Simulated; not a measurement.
Subject: the energy of one form of AlN over another. The value is E(A) − E(B), in meV per atom.

A: AlN (I4/mmm), 8 atoms in the cell, strained: lattice held at the given values; this is a cell whose start was taken from, or built on, an entry of a structure database, and that this text hasn't matched to a measured one, k-point mesh 7×7×8 on the run's own vectors.
```xyz
8
Lattice="4.2412 0.0000 0.0000 0.0000 4.2412 0.0000 0.0000 0.0000 3.9829" Properties=species:S:1:pos:R:3 pbc="T T T"
Al     0.0000     0.0000     0.0000
N      2.1206     0.0000     0.0000
Al     0.0000     2.1206     1.9915
N      2.1206     2.1206     1.9915
Al     2.1206     0.0000     1.9915
N      0.0000     0.0000     1.9915
Al     2.1206     2.1206     0.0000
N      0.0000     2.1206     0.0000
```

B: AlN (wurtzite, P6₃mc), 4 atoms in the cell, k-point mesh 12×12×8 on the run's own vectors.
```yaml
crystal:
  lattice:
    - [3.13021, 0.00000, 0.00000]
    - [-1.56511, 2.71084, 0.00000]
    - [0.00000, 0.00000, 5.01804]
  atoms:
    - { symbol: Al, position: [0.66667, 0.33333, 0.49923] }
    - { symbol: Al, position: [0.33333, 0.66667, 0.99923] }
    - { symbol: N, position: [0.66667, 0.33333, 0.88077] }
    - { symbol: N, position: [0.33333, 0.66667, 0.38077] }
```

Computed with an electronic-structure code (plane waves, PAW), the program's default PAW set, cutoff 420 eV, 500 eV for r2SCAN. The structures are at rest with PBE, within the held lattices; other levels are single points on them. HSE06 runs on coarser k-point meshes, mended by the PBE difference between the two meshes. Neutral cells; Fermi-Dirac smearing of at most 0.05 eV in the solids, energies taken to zero width. The lattices are those relaxed with PBE or held as stated, so at other levels the solids can be strained, which adds to the spread. A dispersion term (D3(BJ), or D4 for r2SCAN) was computed beside these levels and is taken off wherever the name lacks it. The PAW files were made for PBE and serve at the other functionals too. Space groups of crystals are read within 0.01 Å. No zero-point or thermal terms. Cells are local rest points, mostly with their start's symmetry. No phonons were computed, so the higher form may be unstable once its symmetry is let go.

Task: What value does PBE give?

Result: 205 meV/atom for A less B, so AlN (wurtzite, P6₃mc) (B) lies lower.

Task: List the value at the remaining levels and say how far they part.

Result: 
```json
[
 {"Method": "r2SCAN", "value (meV/atom)": "225", "less PBE": "20"},
 {"Method": "HSE06", "value (meV/atom)": "208", "less PBE": "3"}
]
```

The levels shown span 20 meV/atom, from PBE (205) to r2SCAN (225).

The program is an electronic-structure code.
